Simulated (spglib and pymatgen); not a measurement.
Simulated powder pattern, Co Kα, λ = 1.79026 Å (kinematic, ideal powder, no thermal factors, no anomalous dispersion; the 14 strongest lines at most, above 1 %, up to 2θ = 90°):

| 2θ (°) | I/Imax (%) |
|---|---|
| 34.77 | 8.0 |
| 37.00 | 3.9 |
| 37.34 | 3.7 |
| 43.85 | 14 |
| 44.03 | 4.6 |
| 44.67 | 100 |
| 52.35 | 5.1 |
| 55.63 | 17 |
| 56.02 | 16 |
| 67.82 | 3.9 |
| 73.40 | 6.1 |
| 73.74 | 6.0 |
| 81.18 | 3.8 |
| 82.91 | 11 |

**Question.** Pick the candidate that matches the pattern.
(A) Zr2CuGe4, Cmcm (No. 63), a = 3.8369 Å, b = 33.5588 Å, c = 3.8120 Å, α = β = γ = 90.00°
(B) Zr5In3Cu, P6₃/mcm (No. 193), a = b = 8.8393 Å, c = 5.9754 Å, α = β = 90.00°, γ = 120.00°
(C) Zr3ZnCu2, Fd-3m, origin choice 1 (No. 227), a = b = c = 11.9619 Å, α = β = γ = 90.00°
(D) Zr5CuPb3, P6₃/mcm (No. 193), a = b = 8.7441 Å, c = 5.9443 Å, α = β = 90.00°, γ = 120.00°

**Answer.** A, Zr2CuGe4, Cmcm (No. 63), a = 3.8369 Å, b = 33.5588 Å, c = 3.8120 Å, α = β = γ = 90.00°

Other candidates: Zr3ZnCu2, DFT-relaxed, Materials Project mp-1192282; Zr5CuPb3, DFT-relaxed, Materials Project mp-1188531; Zr5In3Cu, DFT-relaxed, Materials Project mp-1189765.

Coordinates from mp-18279 of the Materials Project (computed, not measured). Worked out with spglib and pymatgen to 0.01 Å.
